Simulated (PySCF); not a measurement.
Gas-phase reaction: SiO(OH)₂ + 2 SiH₂ = 3 H₂SiO

Energies from PySCF (xtb for GFN2), thermal terms from the rigid-rotor harmonic-oscillator model, ideal gas at 1 bar. † marks an energy on the PBE0/def2-TZVP geometry and frequencies; other levels use their own. CCSD(T) freezes the core. 6-31G* has spherical d functions here. All species are closed-shell singlets. B3LYP is the form with VWN-RPA correlation. SiO(OH)₂, H₂SiO: computed as isolated molecules; such fragments, hydroxides, amides, oligomers or adducts are transient or little studied in the gas. CCSD(T) isn't extrapolated to the basis-set limit. Warning, large T1 diagnostic: H₂SiO (CCSD(T)/def2-TZVPP†).

| level | ΔH°(298 K), kJ |
|---|---|
| B3LYP/def2-TZVP† | ? |
| BLYP/def2-TZVP† | -72 |
| CCSD(T)/def2-TZVPP† | -20 |
| GFN2-xTB | -470 |
| HF/6-31G* | ? |

Task: Complete the blanks.

Result: 
- B3LYP/def2-TZVP†, ΔH°(298 K), kJ: -44
- HF/6-31G*, ΔH°(298 K), kJ: 33
